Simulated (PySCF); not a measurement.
Gas-phase reaction: ZrO2 + 2 I2 = ZrI4 + O2

Computed with PySCF and rigid-rotor harmonic-oscillator thermochemistry at 1 bar. † marks an energy on the PBE0/def2-TZVP geometry and frequencies. Open shells (unrestricted): O2 (multiplicity 3); the rest are closed-shell singlets. B3LYP is the form with VWN-RPA correlation. I, Zr: scalar-relativistic def2 core potential, no spin-orbit coupling.

ωB97M-V/def2-TZVP† gives ΔH°(298 K) = -232 kJ.

Task: What do B3LYP/def2-TZVP†, r2SCAN/def2-TZVP†, BLYP/def2-TZVP† give?

Result: B3LYP/def2-TZVP†: -199 kJ; r2SCAN/def2-TZVP†: -255 kJ; BLYP/def2-TZVP†: -157 kJ. For scale, ΔH°(298 K) is -232 kJ at this level, -243 kJ at ωB97X-V/def2-TZVP†, and runs from -387 to -157 kJ over the 16 levels computed.
